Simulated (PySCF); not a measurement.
Gas-phase reaction: 2 SiHCl + HCl + O2 ⇌ SiCl3OH + H2SiO

Method: PySCF energies plus ideal-gas RRHO corrections (1 bar). † marks an energy on the PBE0/def2-TZVP geometry and frequencies; other levels use their own. CCSD(T) freezes the core. Open shells (unrestricted): O2 (multiplicity 3); the rest are closed-shell singlets. SiHCl, SiCl3OH, H2SiO: computed as isolated molecules; such fragments, hydroxides, amides, oligomers or adducts are transient or little studied in the gas. CCSD(T) isn't extrapolated to the basis-set limit. Warning, large T1 diagnostic: H2SiO (CCSD(T)/def2-TZVPP†).

| level | ΔH°(298 K), kJ |
|---|---|
| CCSD(T)/def2-TZVPP† | -928 |
| HF/def2-TZVP† | -836 |
| PBE0/def2-TZVP | ? |
| ωB97M-V/def2-TZVP† | ? |
| ωB97X-V/def2-TZVP† | -926 |

Question: What belongs in the gaps?

Answer: 
- PBE0/def2-TZVP, ΔH°(298 K), kJ: -902
- ωB97M-V/def2-TZVP†, ΔH°(298 K), kJ: -925
